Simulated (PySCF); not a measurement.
The same groups moved round the core (styrene silyl+vinyl). Gas-phase values, no solvent. One relaxed conformer stands for each flexible species; it need not be the lowest. Strings in code marks are SMILES.

The S1 excitation (TDA) from two functionals at the same geometries (B3LYP-D3(BJ)/def2-SVP), both in PySCF: PBE-D3(BJ)/def2-TZVP and B3LYP-D3(BJ)/def2-TZVP. B3LYP has the VWN-RPA correlation part, as in Gaussian. Excitations are Tamm–Dancoff values on a coarser integration grid. The basis has no diffuse functions, so Rydberg states are missing or too high.

```json
[
 {"species": "`C=CC(=C)c1ccccc1[SiH3]` (C–C–C–C torsion -176°, C–C–C–C torsion -110°)", "PBE-D3(BJ)/def2-TZVP (eV)": "4.29", "B3LYP-D3(BJ)/def2-TZVP (eV)": "4.88"},
 {"species": "`C=C/C(=C/[SiH3])c1ccccc1` (C–C–C–C torsion -174°, C–C–C–C torsion -118°)", "PBE-D3(BJ)/def2-TZVP (eV)": "4.15", "B3LYP-D3(BJ)/def2-TZVP (eV)": "4.71"},
 {"species": "`C=C/C=C\\c1ccc([SiH3])cc1` (C–C–C–C torsion 175°, C–C–C–C torsion 148°)", "PBE-D3(BJ)/def2-TZVP (eV)": "4.08", "B3LYP-D3(BJ)/def2-TZVP (eV)": "4.40"},
 {"species": "`c1c(/C=C/C=C)cc(cc1)[SiH3]` (C–C–C–C torsion -180°, C–C–C–C torsion 1°)", "PBE-D3(BJ)/def2-TZVP (eV)": "3.86", "B3LYP-D3(BJ)/def2-TZVP (eV)": "4.27"}
]
```

Over these rows, drawn at random from the members with no instability flagged (it was tested for open shells, ions and some series alone), PBE minus B3LYP-D3(BJ): mean -0.47 eV, from -0.59 eV to -0.32 eV.
